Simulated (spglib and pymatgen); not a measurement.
# TmBi in Fm-3m

Space group Fm-3m (No. 225); a = 6.240 Å, b = 6.240 Å, c = 6.240 Å, α = 90.00°, β = 90.00°, γ = 90.00°

| atom | site | symmetry | x | y | z |
|---|---|---|---|---|---|
| Tm | 4b | m-3m | 0.5000 | 0.5000 | 0.5000 |
| Bi | 4a | m-3m | 0.0000 | 0.0000 | 0.0000 |

Problem. List all atoms of the conventional cell.

Solution. 8 atoms, in fractional coordinates:

```json
[
 {"atom": "Tm", "x": "0.0000", "y": "0.0000", "z": "0.5000"},
 {"atom": "Tm", "x": "0.0000", "y": "0.5000", "z": "0.0000"},
 {"atom": "Tm", "x": "0.5000", "y": "0.0000", "z": "0.0000"},
 {"atom": "Tm", "x": "0.5000", "y": "0.5000", "z": "0.5000"},
 {"atom": "Bi", "x": "0.0000", "y": "0.0000", "z": "0.0000"},
 {"atom": "Bi", "x": "0.0000", "y": "0.5000", "z": "0.5000"},
 {"atom": "Bi", "x": "0.5000", "y": "0.0000", "z": "0.5000"},
 {"atom": "Bi", "x": "0.5000", "y": "0.5000", "z": "0.0000"}
]
```

Coordinates from mp-23234 of the Materials Project (computed, not measured). (spglib and pymatgen; tolerance 0.01 Å.)
